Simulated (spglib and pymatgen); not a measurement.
Lu₄Ni₂C₅ structure problem

Space group Pmm2 (No. 25); a = 3.502 Å, b = 11.310 Å, c = 3.624 Å, α = 90.00°, β = 90.00°, γ = 90.00°

```csv
atom,site,symmetry,x,y,z
Lu,2h,m..,0.5000,0.2026,0.5000
Lu,1d,mm2,0.5000,0.5000,0.7876
Lu,1a,mm2,0.0000,0.0000,0.0007
Ni,2g,m..,0.0000,0.3844,0.2989
C,2g,m..,0.0000,0.2275,0.0020
C,2g,m..,0.0000,0.3328,0.7994
C,1c,mm2,0.5000,0.0000,0.5099
```

Q: Compute the powder pattern for Mo Kα radiation (λ = 0.71073 Å).

A: Simulated powder pattern, Mo Kα, λ = 0.71073 Å (kinematic, ideal powder, no thermal factors, no anomalous dispersion; the 30 strongest lines at most, above 1 %, up to 2θ = 45°):

```json
[
 {"2θ (°)": "13.38", "I/Imax (%)": "74", "hkl": "(021)"},
 {"2θ (°)": "13.71", "I/Imax (%)": "20", "hkl": "(120)"},
 {"2θ (°)": "14.44", "I/Imax (%)": "18", "hkl": "(040)"},
 {"2θ (°)": "15.64", "I/Imax (%)": "40", "hkl": "(031)"},
 {"2θ (°)": "15.92", "I/Imax (%)": "100", "hkl": "(130)"},
 {"2θ (°)": "16.23", "I/Imax (%)": "60", "hkl": "(101)"},
 {"2θ (°)": "16.63", "I/Imax (%)": "70", "hkl": "(111)"},
 {"2θ (°)": "17.77", "I/Imax (%)": "21", "hkl": "(121)"},
 {"2θ (°)": "18.08", "I/Imax (%)": "17", "hkl": "(050)"},
 {"2θ (°)": "18.35", "I/Imax (%)": "13", "hkl": "(041)"},
 {"2θ (°)": "18.59", "I/Imax (%)": "9.1", "hkl": "(140)"},
 {"2θ (°)": "21.35", "I/Imax (%)": "14", "hkl": "(051)"},
 {"2θ (°)": "21.79", "I/Imax (%)": "19", "hkl": "(141)"},
 {"2θ (°)": "22.91", "I/Imax (%)": "24", "hkl": "(012)"},
 {"2θ (°)": "23.42", "I/Imax (%)": "28", "hkl": "(200)"},
 {"2θ (°)": "24.38", "I/Imax (%)": "40", "hkl": "(151)"},
 {"2θ (°)": "26.55", "I/Imax (%)": "37", "hkl": "(122)"},
 {"2θ (°)": "27.07", "I/Imax (%)": "24", "hkl": "(221)"},
 {"2θ (°)": "27.87", "I/Imax (%)": "9.1", "hkl": "(071)"},
 {"2θ (°)": "28.04", "I/Imax (%)": "15", "hkl": "(170)"},
 {"2θ (°)": "28.29", "I/Imax (%)": "16", "hkl": "(231)"},
 {"2θ (°)": "29.11", "I/Imax (%)": "15", "hkl": "(052)"},
 {"2θ (°)": "29.44", "I/Imax (%)": "9.0", "hkl": "(142)"},
 {"2θ (°)": "31.45", "I/Imax (%)": "11", "hkl": "(152)"},
 {"2θ (°)": "33.00", "I/Imax (%)": "16", "hkl": "(212)"},
 {"2θ (°)": "35.99", "I/Imax (%)": "10", "hkl": "(033)+(242)"},
 {"2θ (°)": "36.27", "I/Imax (%)": "12", "hkl": "(103)"},
 {"2θ (°)": "36.85", "I/Imax (%)": "10", "hkl": "(191)"},
 {"2θ (°)": "37.17", "I/Imax (%)": "8.7", "hkl": "(330)"},
 {"2θ (°)": "37.69", "I/Imax (%)": "13", "hkl": "(252)"}
]
```

Coordinates from mp-1207163 of the Materials Project (computed, not measured). By spglib and pymatgen, symprec 0.01 Å.
